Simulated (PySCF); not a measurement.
CH₅F₂GaO, neutral, multiplicity 1. Atoms are numbered in the order given.

```xyz
10

Ga     0.1894     0.1350     0.0000
F     -0.6218     0.7765    -1.4545
F     -0.6218     0.7765     1.4545
C      2.0273    -0.5136     0.0000
H      2.2147    -1.1209    -0.8973
H      2.2147    -1.1209     0.8973
H      2.7213     0.3400     0.0000
O     -1.2981    -1.3800     0.0000
H     -1.8036    -1.0688    -0.7735
H     -1.8036    -1.0688     0.7735
```
Charge 0, spin multiplicity 1.

Geometry: B3LYP-D3(BJ)/def2-SVP. The structure was generated by enumeration; whether it is a known compound was not checked.

The numbers are results of PBE/pcSseg-1 run with PySCF, not measurements.

GIAO shieldings, no solvent; atoms alike by connectivity are averaged. δ = σ(ref) − σ: ¹⁹F against CFCl3 (σ = 133.6 ppm); ¹³C against TMS (σ = 182.0 ppm); ¹H against TMS (σ = 31.49 ppm); ¹⁷O against H2O (σ = 334.3 ppm), references at their B3LYP-D3(BJ)/def2-TZVP geometries, non-relativistic.

Computed chemical shifts:
| nucleus | atoms | count | δ (ppm) |
|---|---|---|---|
| ¹⁹F | F2, F3 | 2 | -184.6 |
| ¹³C | C4 | 1 | -9.3 |
| ¹H | H9, H10 | 2 | 3.09 |
| ¹H | H5, H6, H7 | 3 | 0.47 |
| ¹⁷O | O8 | 1 | 66.5 |
